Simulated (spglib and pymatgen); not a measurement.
**As3Pb2BrO6 structure problem**

An unreduced description of a crystal follows.

```
As3Pb2BrO6
1.0
    3.81828     0.43130    11.49638
    1.55232     8.28064     9.43639
   -1.58176    -7.94228     5.93833
As Br O Pb
6 2 12 4
Direct
  0.90974   0.34684   0.38532
  0.58694   0.07144   0.98352
  0.89494   0.00424   0.24272
  0.57934   0.65794   0.90462
  0.22534   0.69314   0.72342
  0.21774   0.27964   0.64452
  0.82054   0.18864   0.63272
  0.98414   0.16244   0.99532
  0.86764   0.91574   0.35852
  0.93704   0.43534   0.26952
  0.40574   0.93214   0.05082
  0.59304   0.89704   0.40872
  0.69784   0.96784   0.73312
  0.90874   0.93164   0.80152
  0.90534   0.91254   0.07082
  0.89594   0.41944   0.82652
  0.10684   0.38324   0.89492
  0.21164   0.45404   0.21932
  0.89934   0.43854   0.55722
  0.39894   0.41894   0.57722
  0.55484   0.74394   0.34312
  0.24984   0.60714   0.28492
  0.58694   0.87994   0.67502
  0.21774   0.47114   0.95302
```

Question: Find the space group, the conventional cell and the occupied Wyckoff positions.

Answer: Monoclinic, point group 2/m, Pearson symbol mP24; the primitive cell holds 24 atoms. Sites, in one of the equivalent choices of origin:

Space group P2₁/m (No. 11); a = 8.4256 Å, b = 5.4640 Å, c = 10.8202 Å, α = γ = 90.00°, β = 108.51°

```csv
atom,site,symmetry,x,y,z
As,2e,m,0.2736,0.7500,0.4195
As,2e,m,0.3918,0.7500,0.1594
As,2e,m,0.6000,0.2500,0.1787
Pb,2e,m,0.1566,0.2500,0.6110
Pb,2e,m,0.0393,0.2500,0.2209
Br,2e,m,0.1944,0.2500,0.9313
O,4f,1,0.4802,0.0032,0.7400
O,4f,1,0.1268,0.5069,0.4122
O,2e,m,0.2314,0.7500,0.2375
O,2e,m,0.8043,0.2500,0.2945
```

Structure: Materials Project mp-1192209, relaxed with DFT. Worked out with spglib and pymatgen to 0.01 Å.
